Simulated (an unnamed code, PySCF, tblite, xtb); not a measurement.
Breaking a bond: SMILES C#C (C2H2). The C1–H4 bond (C1 also carries C; H4 carries nothing else) is pulled apart rigidly from the PBE0/def2-TZVP optimised geometry.

Methods: GFN1-xTB (xtb); GFN2-xTB, 300 K electronic temperature (tblite); RMP2/6-31G* = restricted MP2 (frozen core)/6-31G*, spherical d (PySCF); MRCISD+Q = FIC MRCISD+Q on CASSCF(10,10)/cc-pVTZ, frozen core (unnamed code).

Energies relative to the lowest point of each curve near equilibrium, in kJ/mol; the last columns give the difference from MRCISD+Q:

| R / Å | GFN1-xTB | GFN2-xTB | RMP2/6-31G* | MRCISD+Q | GFN1-xTB − MRCISD+Q | GFN2-xTB − MRCISD+Q | RMP2/6-31G* − MRCISD+Q |
|---|---|---|---|---|---|---|---|
| 0.80 | 229.4 | 214.1 | 246.0 | 231.1 | -1.7 | -16.9 | 14.9 |
| 0.86 | 114.8 | 105.1 | 128.8 | 120.2 | -5.4 | -15.1 | 8.6 |
| 0.91 | 56.4 | 50.0 | 66.2 | 61.3 | -4.9 | -11.2 | 5.0 |
| 0.95 | 27.2 | 23.0 | 33.6 | 30.7 | -3.5 | -7.8 | 2.9 |
| 0.99 | 9.8 | 7.3 | 13.3 | 11.8 | -2.0 | -4.5 | 1.4 |
| 1.02 | 2.8 | 1.5 | 4.5 | 3.8 | -1.0 | -2.3 | 0.7 |
| 1.06 | 0.0 | 0.0 | 0.0 | 0.0 | 0.0 | 0.0 | 0.0 |
| 1.10 | 3.0 | 4.0 | 2.1 | 2.5 | 0.5 | 1.6 | -0.3 |
| 1.13 | 8.3 | 9.9 | 7.2 | 7.7 | 0.6 | 2.3 | -0.4 |
| 1.17 | 18.4 | 20.7 | 17.9 | 18.2 | 0.3 | 2.6 | -0.3 |
| 1.24 | 42.9 | 45.5 | 44.3 | 44.0 | -1.1 | 1.5 | 0.3 |
| 1.32 | 77.9 | 79.6 | 82.6 | 81.2 | -3.4 | -1.6 | 1.3 |
| 1.45 | 143.0 | 140.7 | 153.7 | 150.2 | -7.2 | -9.5 | 3.6 |
| 1.61 | 225.7 | 217.3 | 244.2 | 237.1 | -11.4 | -19.8 | 7.1 |
| 1.76 | 299.2 | 285.1 | 324.4 | 312.5 | -13.3 | -27.4 | 11.9 |
| 1.94 | 378.7 | 357.4 | 410.6 | 389.9 | -11.2 | -32.5 | 20.6 |
| 2.12 | 446.6 | 418.6 | 484.0 | 450.8 | -4.2 | -32.1 | 33.2 |
| 2.35 | 516.1 | 480.8 | 559.0 | 505.2 | 10.9 | -24.4 | 53.8 |
| 2.61 | 573.5 | 531.7 | 619.5 | 541.1 | 32.3 | -9.5 | 78.4 |
| 2.93 | 619.8 | 571.9 | 662.2 | 561.8 | 58.0 | 10.0 | 100.3 |
| 3.22 | 645.2 | 593.0 | 674.8 | 569.4 | 75.8 | 23.6 | 105.3 |
| 3.71 | — | 607.7 | 652.0 | 573.5 | — | 34.2 | 78.5 |

GFN1-xTB is furthest from MRCISD+Q at 3.22 (75.8 kJ/mol, above); its mean absolute difference over the points is 11.8 kJ/mol.

GFN2-xTB is furthest from MRCISD+Q at 3.71 (34.2 kJ/mol, above); its mean absolute difference over the points is 13.2 kJ/mol.

RMP2/6-31G* is furthest from MRCISD+Q at 3.22 (105.3 kJ/mol, above); its mean absolute difference over the points is 24.0 kJ/mol.

Dashes: no converged value, or the column stops at the first point that the program doubted or that broke a chosen test of continuity, which isn't proof of a fault.

The restricted form behind RMP2/6-31G* keeps the bonding electrons paired and can't separate into open-shell fragments.
